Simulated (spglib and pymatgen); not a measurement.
Space group R-3m, hexagonal axes (No. 166); a = 4.3320 Å, b = 4.3320 Å, c = 24.3019 Å, α = 90.00°, β = 90.00°, γ = 120.00°

```
atom  site  symmetry       x       y       z
----  ----  --------  ------  ------  ------
Cs      3a       -3m  0.0000  0.0000  0.0000
La      3b       -3m  0.0000  0.0000  0.5000
S       6c        3m  0.0000  0.0000  0.2291
```

**Question.** Compute the powder pattern for Cu Kα1 radiation (λ = 1.54056 Å).

**Answer.** Simulated powder pattern, Cu Kα1, λ = 1.54056 Å (kinematic, ideal powder, no thermal factors, no anomalous dispersion; the 30 strongest lines at most, above 1 %, up to 2θ = 90°):

| 2θ (°) | d (Å) | I/Imax (%) | hkl |
|---|---|---|---|
| 10.91 | 8.101 | 3.1 | (0003) |
| 21.93 | 4.050 | 27 | (0006) |
| 24.82 | 3.585 | 50 | (0 1 -1 2) |
| 27.93 | 3.192 | 100 | (1 0 -1 4) |
| 30.07 | 2.970 | 1.1 | (0 1 -1 5) |
| 35.19 | 2.548 | 1.6 | (1 0 -1 7) |
| 38.09 | 2.361 | 36 | (0 1 -1 8) |
| 41.66 | 2.166 | 35 | (1 1 -2 0) |
| 44.38 | 2.040 | 16 | (1 0 -1 10) |
| 44.71 | 2.025 | 6.1 | (0 0 0 12) |
| 47.57 | 1.910 | 21 | (1 1 -2 6) |
| 49.10 | 1.854 | 8.2 | (2 0 -2 2) |
| 50.91 | 1.792 | 18 | (0 2 -2 4) |
| 57.71 | 1.596 | 11 | (2 0 -2 8) |
| 58.54 | 1.575 | 9.1 | (0 1 -1 14) |
| 62.50 | 1.485 | 5.9 | (0 2 -2 10) |
| 62.76 | 1.479 | 13 | (1 1 -2 12) |
| 66.31 | 1.408 | 6.7 | (1 2 -3 2) |
| 66.34 | 1.408 | 4.3 | (1 0 -1 16) |
| 67.81 | 1.381 | 15 | (2 1 -3 4) |
| 69.57 | 1.350 | 2.2 | (0 0 0 18) |
| 73.67 | 1.285 | 10 | (1 2 -3 8) |
| 74.40 | 1.274 | 4.5 | (2 0 -2 14) |
| 76.04 | 1.251 | 5.8 | (3 0 -3 0) |
| 77.94 | 1.225 | 6.3 | (2 1 -3 10) |
| 80.28 | 1.195 | 4.6 | (3 0 -3 6)+(0 3 -3 6) |
| 81.47 | 1.180 | 2.5 | (0 2 -2 16) |
| 83.57 | 1.156 | 1.9 | (0 1 -1 20) |
| 84.49 | 1.146 | 8.1 | (1 1 -2 18) |
| 89.08 | 1.098 | 6.0 | (1 2 -3 14) |

Coordinates from mp-561586 of the Materials Project (computed, not measured). (spglib and pymatgen; tolerance 0.01 Å.)
